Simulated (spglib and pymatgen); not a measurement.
Space group Pm-3m (No. 221); a = 4.639 Å, b = 4.639 Å, c = 4.639 Å, α = 90.00°, β = 90.00°, γ = 90.00°

```
atom  site  symmetry       x       y       z
----  ----  --------  ------  ------  ------
Gd      1a      m-3m  0.0000  0.0000  0.0000
In      3c    4/mm.m  0.0000  0.5000  0.5000
```

The cell is strained by -2 % along [111]; perpendicular directions and fractional coordinates are kept.

Question: Give the symmetry of the changed crystal and its independent sites.

Answer: Trigonal, point group -3m (order 12, from 48), Pearson symbol hR4. Sites in one of the equivalent settings:

Space group R-3m, hexagonal axes (No. 166); a = 6.5610 Å, b = 6.5610 Å, c = 7.8749 Å, α = 90.00°, β = 90.00°, γ = 120.00°

| atom | site | symmetry | x | y | z |
|---|---|---|---|---|---|
| Gd | 3a | -3m | 0.0000 | 0.0000 | 0.0000 |
| In | 9e | .2/m | 0.0000 | 0.5000 | 0.0000 |

Coordinates from mp-20258 of the Materials Project (computed, not measured). Analysis: spglib and pymatgen, 0.01 Å.
